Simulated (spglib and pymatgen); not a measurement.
## Sr$_{3}$TiRuO$_{7}$ in I4mm

Space group I4mm (No. 107); a = 3.9474 Å, b = 3.9474 Å, c = 20.6169 Å, α = 90.00°, β = 90.00°, γ = 90.00°

| atom | site | symmetry | x | y | z |
|---|---|---|---|---|---|
| Sr | 2a | 4mm | 0.0000 | 0.0000 | 0.5017 |
| Sr | 2a | 4mm | 0.0000 | 0.0000 | 0.6839 |
| Sr | 2a | 4mm | 0.0000 | 0.0000 | 0.3146 |
| Ti | 2a | 4mm | 0.0000 | 0.0000 | 0.0982 |
| Ru | 2a | 4mm | 0.0000 | 0.0000 | 0.9027 |
| O | 2a | 4mm | 0.0000 | 0.0000 | 0.8030 |
| O | 2a | 4mm | 0.0000 | 0.0000 | 0.1933 |
| O | 2a | 4mm | 0.0000 | 0.0000 | 0.0018 |
| O | 4b | 2mm. | 0.0000 | 0.5000 | 0.4037 |
| O | 4b | 2mm. | 0.0000 | 0.5000 | 0.0968 |

Problem. Describe the stacking of atomic layers parallel to (110) and the surface mesh of an ideal cut.

Solution. Surface mesh 5.583 Å × 10.680 Å, angle 105.2°, area 57.55 Å². The stacking repeats (up to a lateral shift) every 2.791 Å. Layers (atoms within 0.1 Å grouped), per mesh:

```csv
layer,height (Å),atoms,formal charge,gap to next (Å)
1,0.00,O4,-8,1.40
2,1.40,O3 Ru Sr3 Ti,+8,1.40
```

With formal charges Sr +2, Ti +4, Ru +4, O -2: every repeat unit of whole layers carries a dipole, Tasker type III (polar); the ideal cut needs charge compensation.

The structure is the DFT-relaxed one (GGA, GGA+U or r2SCAN) of Materials Project entry mp-1218471. By spglib and pymatgen, symprec 0.01 Å.
